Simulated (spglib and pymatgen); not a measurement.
## BaTbMn2O6 in P-1

Space group P-1 (No. 2); a = 5.5826 Å, b = 7.7902 Å, c = 11.1442 Å, α = γ = 90.00°, β = 89.90°

```
atom  site  symmetry       x       y       z
----  ----  --------  ------  ------  ------
Ba      2i         1  0.2523  0.0018  0.8749
Ba      2i         1  0.2529  0.0021  0.3744
Tb      2i         1  0.7299  0.4967  0.1294
Tb      2i         1  0.2217  0.5044  0.3790
Mn      2i         1  0.2505  0.2601  0.1250
Mn      2i         1  0.2488  0.2553  0.6238
Mn      2i         1  0.2490  0.7415  0.1246
Mn      2i         1  0.7493  0.2542  0.3760
O       2i         1  0.5178  0.2751  0.2510
O       2i         1  0.5157  0.7237  0.2535
O       2i         1  0.5081  0.2702  0.0024
O       2i         1  0.4926  0.2812  0.4987
O       2i         1  0.2374  0.0004  0.1242
O       2i         1  0.2451  0.0002  0.6271
O       2i         1  0.3043  0.5006  0.1340
O       2i         1  0.2097  0.5004  0.6097
O       2i         1  0.0067  0.3018  0.0005
O       2i         1  0.0093  0.7373  0.4968
O       2i         1  0.0086  0.2897  0.2498
O       2i         1  0.0071  0.7110  0.2494
```

### Question
Generate every atomic position in the conventional cell.

### Answer
40 atoms, in fractional coordinates:

| atom | x | y | z |
|---|---|---|---|
| Ba | 0.2523 | 0.0018 | 0.8749 |
| Ba | 0.7477 | 0.9982 | 0.1251 |
| Ba | 0.2529 | 0.0021 | 0.3744 |
| Ba | 0.7471 | 0.9979 | 0.6256 |
| Tb | 0.2701 | 0.5033 | 0.8706 |
| Tb | 0.7299 | 0.4967 | 0.1294 |
| Tb | 0.2217 | 0.5044 | 0.3790 |
| Tb | 0.7783 | 0.4956 | 0.6210 |
| Mn | 0.2505 | 0.2601 | 0.1250 |
| Mn | 0.7495 | 0.7399 | 0.8750 |
| Mn | 0.2488 | 0.2553 | 0.6238 |
| Mn | 0.7512 | 0.7447 | 0.3762 |
| Mn | 0.2490 | 0.7415 | 0.1246 |
| Mn | 0.7510 | 0.2585 | 0.8754 |
| Mn | 0.2507 | 0.7458 | 0.6240 |
| Mn | 0.7493 | 0.2542 | 0.3760 |
| O | 0.4822 | 0.7249 | 0.7490 |
| O | 0.5178 | 0.2751 | 0.2510 |
| O | 0.4843 | 0.2763 | 0.7465 |
| O | 0.5157 | 0.7237 | 0.2535 |
| O | 0.4919 | 0.7298 | 0.9976 |
| O | 0.5081 | 0.2702 | 0.0024 |
| O | 0.4926 | 0.2812 | 0.4987 |
| O | 0.5074 | 0.7188 | 0.5013 |
| O | 0.2374 | 0.0004 | 0.1242 |
| O | 0.7626 | 0.9996 | 0.8758 |
| O | 0.2451 | 0.0002 | 0.6271 |
| O | 0.7549 | 0.9998 | 0.3729 |
| O | 0.3043 | 0.5006 | 0.1340 |
| O | 0.6957 | 0.4994 | 0.8660 |
| O | 0.2097 | 0.5004 | 0.6097 |
| O | 0.7903 | 0.4996 | 0.3903 |
| O | 0.0067 | 0.3018 | 0.0005 |
| O | 0.9933 | 0.6982 | 0.9995 |
| O | 0.0093 | 0.7373 | 0.4968 |
| O | 0.9907 | 0.2627 | 0.5032 |
| O | 0.0086 | 0.2897 | 0.2498 |
| O | 0.9914 | 0.7103 | 0.7502 |
| O | 0.0071 | 0.7110 | 0.2494 |
| O | 0.9929 | 0.2890 | 0.7506 |

Structure: Materials Project mp-1200431, relaxed with DFT. Worked out with spglib and pymatgen to 0.01 Å.
